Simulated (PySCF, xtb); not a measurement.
2-methylbut-3-en-2-yl 2-methylprop-2-enoate (C₉H₁₄O₂), SMILES C=CC(C)(C)OC(=O)C(=C)C. The values are those of a single conformer.

Harmonic wavenumbers (cm⁻¹) from xtb with GFN2-xTB at its own minimum, in rising order: 19, 59, 72, 92, 106, 124, 184, 223, 243, 276, 290, 304, 336, 350, 403, 436, 460, 538, 601, 617, 676, 772, 775, 877, 899, 903, 914, 951, 954, 958, 1004, 1017, 1022, 1041, 1049, 1139, 1161, 1199, 1252, 1276, 1297, 1385, 1387, 1399, 1406, 1411, 1458, 1473, 1474, 1482, 1489, 1495, 1696, 1715, 1738, 3014, 3033, 3034, 3042, 3046, 3049, 3052, 3053, 3055, 3056, 3102, 3116, 3141, 3142.

### Question
What does PBE0-D3(BJ)/def2-SVP in PySCF give at its own minimum? (The exact figures need the calculation; the answer reports its results.)

### Answer
39, 59, 80, 108, 143, 163, 234, 246, 281, 296, 309, 322, 358, 376, 421, 456, 470, 566, 624, 656, 703, 764, 842, 894, 907, 941, 947, 954, 969, 978, 1005, 1014, 1036, 1055, 1062, 1176, 1231, 1238, 1293, 1309, 1366, 1379, 1389, 1410, 1419, 1422, 1439, 1448, 1454, 1457, 1468, 1487, 1738, 1748, 1850, 3064, 3064, 3074, 3148, 3163, 3165, 3167, 3175, 3178, 3179, 3180, 3199, 3271, 3287. Paired by order, the mean absolute difference is 40 cm⁻¹ and the zero-point energies are 129.8 and 133.4 kcal/mol.
